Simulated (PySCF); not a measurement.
Gas-phase reaction: 2 In(CH3)3 → 2 InH + 3 C2H4 + 2 H2

Method: PySCF energies plus ideal-gas RRHO corrections (1 bar). † marks an energy on the PBE0/def2-TZVP geometry and frequencies; other levels use their own. MP2 freezes the core. All species are closed-shell singlets. In: scalar-relativistic def2 core potential, no spin-orbit coupling. Methyl groups turn as free rotors in In(CH3)3. InH: computed as isolated molecules; such fragments, hydroxides, amides, oligomers or adducts are transient or little studied in the gas. MP2 isn't extrapolated to the basis-set limit; its ΔH°(298 K) is 439.9 kJ in def2-SVP and 480.0 kJ in def2-TZVPP. The harmonic model lacks anharmonicity and excited electronic states, which grow with temperature; levels with a mode under 35 cm⁻¹ are left out. Soft modes under 120 cm⁻¹ make the harmonic entropy rough for In(CH3)3.

| level | ΔE electronic, kJ | ΔH°(298 K), kJ | ΔS°(298 K), J/K | ΔG°(1800 K), kJ |
|---|---|---|---|---|
| BLYP/def2-TZVP† | 320 | 261 | 591 | -794 |
| HF/def2-TZVP† | 343 | 284 | 591 | -771 |
| MP2/def2-SVP† | 499 | 440 | 591 | -615 |
| MP2/def2-TZVPP† | 539 | 480 | 591 | -575 |
| PBE/def2-SVP | 453 | 393 | 588 | -655 |
| PBE/def2-TZVP† | 460 | 401 | 591 | -654 |
| PBE0/def2-TZVP | 502 | 443 | 591 | -612 |
| LDA/def2-TZVP† | 619 | 560 | 591 | -495 |
| ωB97M-V/def2-TZVP† | 490 | 431 | 591 | -624 |
ΔH° is lowest at BLYP/def2-TZVP† and highest at LDA/def2-TZVP†. No reference value is set beside these.
